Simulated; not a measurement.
# Random alloy of the monoclinic HfO2-TiO2 line, x = 0.375 (96 atoms), relaxed: mesh and functional compared

Which bonds does the relaxation leave, and how do the Kohn-Sham gap, forces and pressure change with k-mesh and functional?

Calculated with an electronic-structure code: Kohn-Sham DFT, PBE, PAW (set soft_2), plane waves; cutoff 420 eV, k-mesh 2×2×2, fermi-dirac smearing of 0.025 eV.

**The cell**

The cell holds 96 atoms: 20 Hf, 12 Ti and 64 O. Cell: a = 10.087 Å, b = 10.185 Å, c = 10.440 Å, α = 90.0°, β = 99.6°, γ = 90.0°. It derives from HfO2 (monoclinic HfO2-TiO2) and TiO2, repeated 2×2×2. Monoclinic HfO2-TiO2: 96 atoms, 12 of 32 Hf sites given to Ti at random, cell and internal coordinates interpolated linearly between the end members (Vegard's rule); not relaxed, displaced by a Gaussian of 0.02 Å. Lattice constants are starting values near those of PBE.

Cell and atoms were relaxed with PBE. The walk converged after 11 steps by the program's count, with a largest force component of 0.0104 eV/Å; it began at an r.m.s. force component of 0.84 eV/Å. The edges went from 10.087, 10.185, 10.440 to 10.104, 10.173, 10.633 Å, and the volume from 11.017 to 11.242 Å³ an atom (+2.0 %).

The input of the reference single point:

```yaml
crystal:
  lattice:
    - [10.10333, 0.08084, 0.04447]
    - [0.08163, 10.17176, 0.1036]
    - [-1.69855, 0.09075, 10.49623]
  atoms:
    - { symbol: Hf, position: [0.14109, 0.02069, 0.10882] }
    - { symbol: Ti, position: [0.35711, 0.28379, 0.13465] }
    - { symbol: Ti, position: [0.37603, 0.48657, 0.40237] }
    - { symbol: Hf, position: [0.14456, 0.22952, 0.35311] }
    [... 90 atom lines left out ...]
    - { symbol: O, position: [0.77948, 0.61231, 0.77378] }
    - { symbol: O, position: [0.72262, 0.87295, 0.98726] }
kpoints:
  mp_grid: { grid: [2, 2, 2] }
hamiltonian:
  xc: pbe
scf:
  occupations: { method: fermi_dirac, width: 0.025 }
output:
  forces: true
  stress: true
  populations: true
  dos:
    method: { smearing: { sigma: 0.08 } }
    de: 0.05
    projected: { site_lists: { Hf: [Hf], O: [O], Ti: [Ti] } }
  eigenvalues: true
  write_density: true
  write_potential: true
  volumetric_format: npy
```

**Bonds after relaxation**

Bonds by pair of elements; cutoffs follow the first minimum of g(r), held within bounds set by covalent radii, and pairs that aren't listed don't count as bonded:

```csv
pair A-B,cutoff (Å),bonds,mean length (Å),spread (Å),shortest (Å),B about A,A about B
O-Hf,2.82,140,2.15,0.092,2.01,2.19,7
O-Ti,3.01,84,2.1,0.212,1.82,1.31,7
```

How many atoms have how many bonded neighbours:

```csv
element,mean,3,4,7
Hf,7,0,0,20
O,3.5,32,32,0
Ti,7,0,0,12
```

**Levels of theory**

Single points at the relaxed geometry:

| functional | k-mesh | Kohn-Sham gap (eV) | pressure (GPa) | r.m.s. force component (eV/Å) | SCF cycles | time |
| --- | --- | --- | --- | --- | --- | --- |
| PBE | 2×2×2 | 2.662 | 0.00 | 0.003 | 11 | 11 s |
| PBE | 3×3×3 | 2.663 | 0.00 | 0.003 | 11 | 15 s |
| PBE | 1×1×1 | 2.664 | 0.04 | 0.009 | 11 | 3.3 s |
| HSE06 | 1×1×1 | 4.235 | -6.49 | 0.128 | 25 | 49 s |
| r2SCAN | 2×2×2 | 3.013 | -5.51 | 0.046 | 11 | 13 s |
| PBEsol | 2×2×2 | 2.637 | -7.16 | 0.041 | 12 | 8.3 s |

The gap is that between the highest filled and lowest empty Kohn-Sham level on the run's k-points. Cutoffs: 420 eV for PBE, HSE06 and PBEsol; 500 eV for r2SCAN.

**Findings**

The Kohn-Sham gap is 2.66 eV with PBE on the 2×2×2 mesh and 2.66 eV on 3×3×3. On the 1×1×1 mesh HSE06 changes the gap by +1.57 eV against PBE. Carrying that shift over to the 3×3×3 mesh gives 2.66 + 1.57 = 4.23 eV, an estimate that takes the shift to be alike at all k-points. On the reference's mesh the gap changes with r2SCAN by +0.35 eV and PBEsol by -0.03 eV. Against the reference the pressure changes with r2SCAN by -5.5 GPa and PBEsol by -7.2 GPa; a negative change means a smaller volume than PBE would take. The denser mesh moves the energy by -0.0 meV/atom and the pressure by -0.00 GPa.

Limits: All single points share the geometry relaxed with PBE. One random arrangement of the atoms on their sites. Spin–orbit coupling is left out, which matters for the levels of the heavy elements. In some runs the program notes that the exchange threshold is loose for the stress and the SCF threshold is loose for the stress.

Wall times in the study that this comes from, which may hold more runs than are used here (Hf5Ti3O16, 96 atoms), all on 1 × NVIDIA H100 80GB HBM3 with 6 threads of AMD EPYC 7R13 (Zen 3), shared host:

| run | level | k-mesh | cutoff | wall time |
| --- | --- | --- | --- | --- |
| SCF | PBE | 2×2×2 | 420 eV | 6.4 s |
| cell relaxation | PBE | 2×2×2 | 420 eV | 42 s |
| SCF and DOS | PBE | 2×2×2 | 420 eV | 11 s |
| SCF and DOS | PBE | 3×3×3 | 420 eV | 15 s |
| SCF and DOS | PBE | 1×1×1 | 420 eV | 3.3 s |
| SCF and DOS | HSE06 | 1×1×1 | 420 eV | 49 s |
| SCF and DOS | r2SCAN | 2×2×2 | 500 eV | 13 s |
| SCF and DOS | PBEsol | 2×2×2 | 420 eV | 8.3 s |

[Logs are printed without paths, hosts, clocks, repeated set-up lines and the standing remarks that a program may print on its own settings, such as how far it seeks lower states.]

[Hosts, paths, dates, database ids (printed as entryN), source tags and the programs' standing remarks are cut or masked in the printed files.]
